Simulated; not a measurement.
A self-consistent single point of Ca₃Si₂O₇ (P1, 12 atoms in the cell) with the unnamed code.

Computed with PBE (plane waves, PAW; the unnamed code).

```xyz
12
Lattice="-1.8447 1.8447 9.6399 1.8447 -1.8447 9.6399 1.8447 1.8447 -9.6399" Properties=species:S:1:pos:R:3 pbc="T T T"
Ca    -0.0209    -0.0020     9.6354
Ca     0.0207    -0.0264     6.0848
Ca     0.0291    -0.0277    13.1996
Si    -0.0081    -0.0163     1.8926
Si     0.0156    -0.0050    17.3815
O     -0.0170     0.0107     0.0128
O     -0.0163     1.8623     1.8072
O      1.8470     0.0325     1.8590
O      1.8474    -0.0078     7.7954
O      0.0049     1.8297     7.7707
O     -0.0124     0.0244     3.7588
O     -0.0006     0.0151    15.5613
```

Reference input (self-consistent single point, DFT, PBE, plane waves, default PAW files): basis.ecutwfc = 30.9 Ry; kpoints.mp_grid.grid = 4 4 6; hamiltonian.xc = pbe; hamiltonian.pseudopotentials = {kind: paw} (the program's default PAW files); scf.occupations.method = cold; scf.occupations.width = 0.0073 Ry. This run's input differs from it in these lines:

Input for the unnamed code:
```diff
@@ -20,3 +20,3 @@
 basis:
-  ecutwfc: 30.9 Ry
+  ecutwfc: 15.4 Ry
 kpoints:
```

Output, abridged:

```
SCF iter   1: F=—  HF=-10673.900614 eV  |F-HF|=—  |Δ(HF+E_count)|=         —  Δρ=1.21e-1  dr2=7.77e0  ethr=1.77e-3  ⟨swp⟩=10.4  Hψ=13777  notcnv=0  defer=2
all-band conjugate gradients solve this SCF's bands
preconditioner: auto → Resta (q_TF=auto, 2.512 Å⁻¹)
SCF iter   2: F=—  HF=-10671.446027 eV  |F-HF|=—  |Δ(HF+E_count)|=    2.45e0  S|Δr|=    0.00e0  Δρ=3.77e-2  dr2=5.00e-1  ethr=1.77e-3  ⟨swp⟩=3.0  Hψ=5540  notcnv=0  defer=354
   [... lines left out ...]
SCF iter   8: F=—  HF=-10671.433596 eV  |F-HF|=—  |Δ(HF+E_count)|=   5.33e-8  S|Δr|=    0.00e0  Δρ=3.27e-5  dr2=6.85e-7  ethr=3.65e-9  ⟨swp⟩=2.1  Hψ=3045  notcnv=0  defer=351
SCF iter   9: F=—  HF=-10671.433596 eV  |F-HF|=—  |Δ(HF+E_count)|=   1.32e-7  S|Δr|=    0.00e0  Δρ=1.60e-5  dr2=2.39e-7  ethr=8.57e-10  ⟨swp⟩=2.0  Hψ=3604  notcnv=0  defer=351
SCF iter  10: F=-10671.433596 eV  HF=-10671.433596 eV  |F-HF|=7.95e-10  |Δ(HF+E_count)|=   4.80e-8  S|Δr|=    0.00e0  Δρ=1.73e-6  dr2=2.17e-9  ethr=1.25e-10  ⟨swp⟩=11.9  Hψ=12296  notcnv=0
SCF 1 converged in 10 iterations: F = -10671.433596 eV  dr2 = 2.17e-9
Stability not checked (fill_not_monotonic)
Free energy (F): -10671.433596 eV
Internal energy: -10671.433596 eV  (E = F + TS)
E sigma→0 (E₀):  -10671.433596 eV
Fermi energy:    10.718603 eV
--- Forces (eV/Å), atoms counted from 1 ---
  atom   1  Ca     0.09974189     0.00157411    -0.00090739
  atom   2  Ca    -0.04608642     0.10426407    -0.53060334
  atom   3  Ca    -0.15549606     0.11196343     0.51734920
  atom   4  Si     0.11516122     0.26863363    -0.38022231
  atom   5  Si    -0.13996187    -0.03349239     0.53657392
   [... lines left out ...]
  atom  12  O      0.05008911    -0.11179967    -0.56240954
--- Stress (GPa, compression-positive) ---
        6.064241      -0.743803       0.237749
       -0.743803       6.044512       0.012681
        0.237749       0.012680       2.248096
  P = ⅓ Tr σ = 4.7856 GPa (47.856 kbar)
  The stress holds the Pulay correction. Without it, at fixed plane waves, as pw.x and ABINIT print it: P = -175.8188 GPa
```

The run converged in 10 iterations. Against the reference run the free energy goes up by 3.27 eV/atom, the pressure goes from -10.59 to 4.79 GPa, the largest force goes from 1.243 to 0.576 eV/Å and the gap on the mesh goes from 3.313 to 2.782 eV.

The starting cell was generated: these elements placed on a structure prototype, without a prior relaxation; it need not be a known phase or ordering of this composition. Its atoms were displaced at random. The unnamed code's pressure includes its estimate of the finite-basis (Pulay) stress. Without the estimate this run gives -175.82 GPa. The cutoff lies below the one recommended for these files.
